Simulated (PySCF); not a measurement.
Gas-phase reaction: 3 N₂ + 2 SiH₄ + i-Si₄H₁₀ → 6 H₂SiNH

Method: PySCF energies plus ideal-gas RRHO corrections (1 bar). † marks an energy on the PBE0/def2-TZVP geometry and frequencies; other levels use their own. MP2 and CCSD(T) freeze the core. 6-31G* has spherical d functions here. All species are closed-shell singlets. B3LYP is the form with VWN-RPA correlation. H₂SiNH: computed as isolated molecules; such fragments, hydroxides, amides, oligomers or adducts are transient or little studied in the gas. MP2 isn't extrapolated to the basis-set limit; its ΔH°(298 K) is 963.9 kJ in def2-SVP and 779.9 kJ in def2-TZVPP. CCSD(T) isn't extrapolated to the basis-set limit. The harmonic model lacks anharmonicity and excited electronic states, which grow with temperature; levels with a mode under 35 cm⁻¹ are left out. Internal rotation in i-Si₄H₁₀ is treated as a harmonic vibration of one conformer, which makes the entropy rough. Warning, large T1 diagnostic: H₂SiNH (CCSD(T)/def2-SVP†).

| level | ΔE electronic, kJ | ΔH°(298 K), kJ | ΔS°(298 K), J/K | ΔG°(1400 K), kJ |
|---|---|---|---|---|
| B3LYP/6-31G* | 849 | 877 | 79 | 784 |
| CCSD(T)/def2-SVP† | 962 | 991 | 81 | 895 |
| HF/6-31G* | 1163 | 1195 | 80 | 1100 |
| HF/def2-TZVP† | 1036 | 1065 | 81 | 969 |
| M06-2X/def2-TZVP† | 772 | 801 | 81 | 705 |
| MP2/def2-SVP† | 935 | 964 | 81 | 868 |
| PBE/def2-SVP | 792 | 819 | 82 | 722 |
| PBE/def2-TZVP† | 700 | 729 | 81 | 633 |
| PBE0/def2-SVP† | 866 | 895 | 81 | 799 |
| LDA/def2-TZVP† | 595 | 624 | 81 | 528 |
| ωB97M-V/def2-TZVP† | 775 | 804 | 81 | 708 |
ΔH° is lowest at LDA/def2-TZVP† and highest at HF/6-31G*. No reference value is set beside these.
